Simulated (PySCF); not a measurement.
Gas-phase reaction: 2 GaCl₂NH₂ + 2 Cl = 2 GaHCl₂ + 2 HCl + N₂

Computed with PySCF (xtb for GFN2) and rigid-rotor harmonic-oscillator thermochemistry at 1 bar. † marks an energy on the PBE0/def2-TZVP geometry and frequencies; other levels use their own. 6-31G* has spherical d functions here. Open shells (unrestricted): Cl (multiplicity 2); the rest are closed-shell singlets. GFN2 has no spin-polarisation term. Spin-orbit splitting is ignored; it lowers the true energy and changes the entropy of Cl. B3LYP is the form with VWN-RPA correlation. Ga: all electrons, no relativistic terms. GaCl₂NH₂, GaHCl₂: computed as isolated molecules; such fragments, hydroxides, amides, oligomers or adducts are transient or little studied in the gas. Warning, point group unlike the PBE0 one: GaCl₂NH₂ (GFN2-xTB).

```json
[
 {"level": "B3LYP/def2-TZVP†", "ΔH°(298 K), kJ": "-277"},
 {"level": "BLYP/def2-TZVP†", "ΔH°(298 K), kJ": "?"},
 {"level": "GFN2-xTB", "ΔH°(298 K), kJ": "-101"},
 {"level": "HF/6-31G*", "ΔH°(298 K), kJ": "?"},
 {"level": "PBE0/def2-SVP†", "ΔH°(298 K), kJ": "?"},
 {"level": "PBE0/def2-TZVP", "ΔH°(298 K), kJ": "-258"}
]
```

### Question
Complete the blanks.

### Answer

- BLYP/def2-TZVP†, ΔH°(298 K), kJ: -305
- HF/6-31G*, ΔH°(298 K), kJ: -182
- PBE0/def2-SVP†, ΔH°(298 K), kJ: -246
